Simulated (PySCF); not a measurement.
Gas-phase reaction: CH2CHF + 4 F ⇌ HF + CH2FCF3

Method: PySCF energies plus ideal-gas RRHO corrections (1 bar). † marks an energy on the PBE0/def2-TZVP geometry and frequencies; other levels use their own. 6-31G* has spherical d functions here. Open shells (unrestricted): F (multiplicity 2, electronic degeneracy 6); the rest are closed-shell singlets. Spin-orbit splitting is ignored; it lowers the true energy and changes the entropy of F. B3LYP is the form with VWN-RPA correlation. The harmonic model lacks anharmonicity and excited electronic states, which grow with temperature; levels with a mode under 35 cm⁻¹ are left out. Internal rotation in CH2FCF3 is treated as a harmonic vibration of one conformer, which makes the entropy rough.

```json
[
 {"level": "B3LYP/6-31G*", "ΔE electronic, kJ": "-1335", "ΔH°(298 K), kJ": "-1318", "ΔS°(298 K), J/K": "-403", "ΔG°(1200 K), kJ": "-827"},
 {"level": "B3LYP/def2-TZVP†", "ΔE electronic, kJ": "-1325", "ΔH°(298 K), kJ": "-1307", "ΔS°(298 K), J/K": "-404", "ΔG°(1200 K), kJ": "-813"},
 {"level": "M06-2X/def2-TZVP†", "ΔE electronic, kJ": "-1377", "ΔH°(298 K), kJ": "-1359", "ΔS°(298 K), J/K": "-404", "ΔG°(1200 K), kJ": "-865"},
 {"level": "PBE/def2-TZVP†", "ΔE electronic, kJ": "-1430", "ΔH°(298 K), kJ": "-1412", "ΔS°(298 K), J/K": "-404", "ΔG°(1200 K), kJ": "-918"},
 {"level": "PBE0/def2-TZVP", "ΔE electronic, kJ": "-1351", "ΔH°(298 K), kJ": "-1333", "ΔS°(298 K), J/K": "-404", "ΔG°(1200 K), kJ": "-839"},
 {"level": "r2SCAN/def2-TZVP†", "ΔE electronic, kJ": "-1371", "ΔH°(298 K), kJ": "-1353", "ΔS°(298 K), J/K": "-404", "ΔG°(1200 K), kJ": "-859"},
 {"level": "ωB97M-V/def2-TZVP†", "ΔE electronic, kJ": "-1371", "ΔH°(298 K), kJ": "-1353", "ΔS°(298 K), J/K": "-404", "ΔG°(1200 K), kJ": "-860"}
]
```
ΔH° is lowest at PBE/def2-TZVP† and highest at B3LYP/def2-TZVP†. No reference value is set beside these.
